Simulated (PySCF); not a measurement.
Computed shifts of a molecule C₃H₃BO₃, PBE/pcSseg-1 in PySCF, GIAO, gas phase, equivalent atoms averaged, in ppm (number of nuclei): ¹³C: 218.4 (1), 178.1 (1), 85.8 (1). ¹H: 5.10 (1), 4.84 (1), 4.65 (1). References: ¹³C against TMS (σ = 182.0 ppm); ¹⁷O against H2O (σ = 334.3 ppm); ¹¹B against BF3 (σ = 83.9 ppm); ¹H against TMS (σ = 31.49 ppm), references at their B3LYP-D3(BJ)/def2-TZVP geometries, non-relativistic. Geometry: PBE0-D3(BJ)/def2-SVP. The values are those of a single conformer.

Problem. Pick the molecule that these values belong to.
(A) C=C1OC(=O)B1O
(B) C=C1OB(O)C1=O
(C) O=C1C=CB(O)O1
(D) O=COB1C=CO1

Solution. B, C=C1OB(O)C1=O
